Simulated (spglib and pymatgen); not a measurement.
Simulated powder pattern, Cu Kα, λ = 1.54184 Å (kinematic, ideal powder, no thermal factors, no anomalous dispersion; the 14 strongest lines at most, above 1 %, up to 2θ = 90°):

| 2θ (°) | I/Imax (%) |
|---|---|
| 38.28 | 28 |
| 42.10 | 39 |
| 44.79 | 100 |
| 49.01 | 26 |
| 51.41 | 20 |
| 52.20 | 7.8 |
| 55.25 | 4.2 |
| 58.20 | 8.0 |
| 71.83 | 4.1 |
| 74.40 | 7.5 |
| 76.95 | 27 |
| 78.84 | 13 |
| 83.82 | 4.4 |
| 88.76 | 3.9 |

### Question
Which structure gives this pattern?
(A) Pr3Ni13B2, P6/mmm (No. 191), a = b = 5.0463 Å, c = 10.9598 Å, α = β = 90.00°, γ = 120.00°
(B) Nb3NiS6, P6₃22 (No. 182), a = b = 5.8195 Å, c = 11.9753 Å, α = β = 90.00°, γ = 120.00°
(C) Nb3(Ni10B3)2, Fm-3m (No. 225), a = b = c = 10.5145 Å, α = β = γ = 90.00°
(D) Tm3Ni13B2, P6/mmm (No. 191), a = b = 4.9202 Å, c = 10.9328 Å, α = β = 90.00°, γ = 120.00°

### Answer
C, Nb3(Ni10B3)2, Fm-3m (No. 225), a = b = c = 10.5145 Å, α = β = γ = 90.00°

Other candidates: Nb3NiS6, DFT-relaxed, Materials Project mp-1173526; Tm3Ni13B2, DFT-relaxed, Materials Project mp-1188278; Pr3Ni13B2, DFT-relaxed, Materials Project mp-1188184.

Coordinates from mp-1210153 of the Materials Project (computed, not measured). By spglib and pymatgen, symprec 0.01 Å.
